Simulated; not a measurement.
## VSi2 structure problem

This cell was written in a non-standard basis with a shifted origin.

```
VSi2
1.0
   -6.22131    -1.77013     5.38522
    4.02582     4.25835    -2.35802
    2.16886     0.52914    -3.89762
Si V
2 1
Direct
  0.44010   0.90063   0.52614
  0.09862   0.22989   0.85540
  0.76936   0.56526   0.19077
```

Question: Reduce this cell to its standard setting and name the space group.

Answer: Tetragonal, point group 4/mmm, Pearson symbol tI6; the primitive cell holds 3 atoms. Sites, in one of the equivalent choices of origin:

Space group I4/mmm (No. 139); a = b = 3.141 Å, c = 7.809 Å, α = β = γ = 90.00°

```tsv
atom	site	symmetry	x	y	z
V	2a	4/mmm	0.0000	0.0000	0.0000
Si	4e	4mm	0.0000	0.0000	0.3354
```

Relaxed structure: PBE, not spin-polarised, no dispersion term. These elements were put into this structure type; it need not be a real phase. Worked out with spglib and pymatgen to 0.01 Å.
